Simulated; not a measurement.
Unnamed-code run on MgI2 (P3m1, 3 atoms in the cell): self-consistent single point.

Method: PBE, harder PAW files (source: dft) (plane waves; the unnamed code).

```
MgI2
1.0
    2.08537    -3.61198     0.00000
    2.08537     3.61198     0.00000
    0.00000     0.00000     6.89430
Mg I
1 2
Direct
  0.00000   0.00000   0.00725
  0.33333   0.66667   0.24200
  0.66667   0.33333   0.75800
```

Reference input (self-consistent single point, DFT, PBE, plane waves, default PAW files): basis.ecutwfc = 420 eV; kpoints.mp_grid.grid = 7 7 4; hamiltonian.xc = pbe; hamiltonian.pseudopotentials = {kind: paw} (the program's default PAW files); scf.occupations.method = fermi_dirac; scf.occupations.width = 0.01 eV. This run's input differs from it in these lines:

Input for the unnamed code:
```diff
@@ -11,3 +11,3 @@
 basis:
-  ecutwfc: 420.0 eV
+  ecutwfc: 745.0 eV
 kpoints:
@@ -16,3 +16,3 @@
   xc: pbe
-  pseudopotentials: { kind: paw }
+  pseudopotentials: { kind: paw, source: dft }
 scf:
```

Output (repeated stretches shortened):

```
SCF iter   1: F=—  HF=-16959.265547 eV  |F-HF|=—  |Δ(HF+E_count)|=         —  Δρ=4.43e-2  dr2=3.75e0  ethr=3.10e-3  ⟨swp⟩=6.9  Hψ=3513  notcnv=0
all-band conjugate gradients solve this SCF's bands
preconditioner: auto → Resta (q_TF=auto, 2.364 Å⁻¹)
SCF iter   2: F=—  HF=-16958.197024 eV  |F-HF|=—  |Δ(HF+E_count)|=    1.07e0  Δρ=1.63e-2  dr2=3.32e-1  ethr=3.10e-3  ⟨swp⟩=3.0  Hψ=1819  notcnv=0  defer=28
   [... lines left out ...]
SCF iter   5: F=—  HF=-16958.086712 eV  |F-HF|=—  |Δ(HF+E_count)|=   4.60e-4  Δρ=3.18e-4  dr2=9.49e-5  ethr=3.19e-6  ⟨swp⟩=2.9  Hψ=1407  notcnv=0  defer=28
SCF iter   6: F=—  HF=-16958.086899 eV  |F-HF|=—  |Δ(HF+E_count)|=   1.86e-4  Δρ=8.76e-5  dr2=6.36e-6  ethr=2.16e-7  ⟨swp⟩=2.0  Hψ=1484  notcnv=0  defer=28
SCF iter   7: F=—  HF=-16958.086916 eV  |F-HF|=—  |Δ(HF+E_count)|=   1.70e-5  Δρ=1.86e-5  dr2=6.64e-7  ethr=1.45e-8  ⟨swp⟩=2.0  Hψ=1380  notcnv=0  defer=28
SCF iter   8: F=-16958.086918 eV  HF=-16958.086918 eV  |F-HF|=6.85e-8  |Δ(HF+E_count)|=   1.96e-6  Δρ=5.33e-6  dr2=4.03e-8  ethr=2.27e-10  ⟨swp⟩=13.1  Hψ=3893  notcnv=0
SCF 1 converged in 8 iterations: F = -16958.086918 eV  dr2 = 4.03e-8
Free energy (F): -16958.086918 eV
Internal energy: -16958.086918 eV  (E = F + TS)
E sigma→0 (E₀):  -16958.086918 eV
Fermi energy:    6.538213 eV
--- Forces (eV/Å), atoms counted from 1 ---
  atom   1  Mg    -0.00000000     0.00000000    -0.27409109
  atom   2  I      0.00000000    -0.00000000     0.13104775
  atom   3  I      0.00000000     0.00000000     0.14303784
--- Stress (GPa, compression-positive) ---
        0.825853      -0.000000      -0.000000
        0.000000       0.825853      -0.000000
       -0.000000      -0.000000       1.071485
  P = ⅓ Tr σ = 0.9077 GPa (9.077 kbar)
  The stress holds the Pulay correction. Without it, at fixed plane waves, as pw.x and ABINIT print it: P = 0.9060 GPa
```

The run converged in 8 iterations. Against the reference run the pressure hardly changes (0.90 to 0.91 GPa), the largest force stays at 0.274 eV/Å and the gap on the mesh moves little (3.529 to 3.525 eV).

The starting cell has typed, rounded lattice constants, without a prior relaxation at this level. Its lattice was rescaled by up to half a per cent. One atom was moved a little off its site on purpose. Spin-orbit coupling is off. The unnamed code's pressure includes its estimate of the finite-basis (Pulay) stress.
